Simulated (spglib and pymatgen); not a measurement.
# Ho(SiOs)2 in I4/mmm

Space group I4/mmm (No. 139); a = b = 4.1668 Å, c = 9.5509 Å, α = β = γ = 90.00°

```tsv
atom	site	symmetry	x	y	z
Ho	2a	4/mmm	0.0000	0.0000	0.0000
Si	4e	4mm	0.0000	0.0000	0.3707
Os	4d	-4m2	0.0000	0.5000	0.2500
```

The cell is strained by -3 % along [111]; perpendicular directions and fractional coordinates are kept.

Question: Give the symmetry of the changed crystal and its independent sites.

Answer: Monoclinic, point group 2/m (order 4, from 16), Pearson symbol mS10. (No energy is implied.) Sites in one of the equivalent settings:

Space group C2/m (No. 12); a = 5.844 Å, b = 5.893 Å, c = 5.443 Å, α = γ = 90.00°, β = 120.90°

```json
[
 {"atom": "Ho", "site": "2a", "symmetry": "2/m", "x": "0.0000", "y": "0.0000", "z": "0.0000"},
 {"atom": "Si", "site": "4i", "symmetry": "m", "x": "0.1293", "y": "0.5000", "z": "0.2585"},
 {"atom": "Os", "site": "4h", "symmetry": "2", "x": "0.5000", "y": "0.2500", "z": "0.5000"}
]
```

Structure: Materials Project mp-5219, relaxed with DFT. (spglib and pymatgen; tolerance 0.01 Å.)
